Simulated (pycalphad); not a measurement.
CALPHAD calculation (pycalphad, COST 507 light-alloy database (1999)), 1 atm. These are 1990s assessments: newer ones move some temperatures and phases. Amounts are mole fractions of atoms.

Q: Give the equilibrium state of Al-12.02Zn-9.768Sn (wt.%) at 252 °C.

A: 
```
T = 525.00 K, P = 101325 Pa, N = 1 mol of atoms
G = -17667 J/mol, H = 6880 J/mol, S = 46.76 J/(mol K)  (SER reference)
chemical potentials (J/mol): Al -16840, Zn -25251, Sn -29846
phase             fraction      x(Al)      x(Zn)      x(Sn)
FCC_A1              0.9685     0.9449     0.0551   6.05e-05
LIQUID              0.0315     0.0247     0.1514     0.8239
```

Q: Give the equilibrium state of Al-12.02Zn-9.768Sn (wt.%) at 127 °C.

A: fcc, fraction 0.940, with 6.0 Zn, <0.01 Sn wt.%; hcp (Zn), fraction 0.034, with 99.90 Zn, 0.02 Sn wt.%; bct (Sn), fraction 0.026, with 0.21 Zn, 99.74 Sn wt.%.

FCC_A1 is fcc.
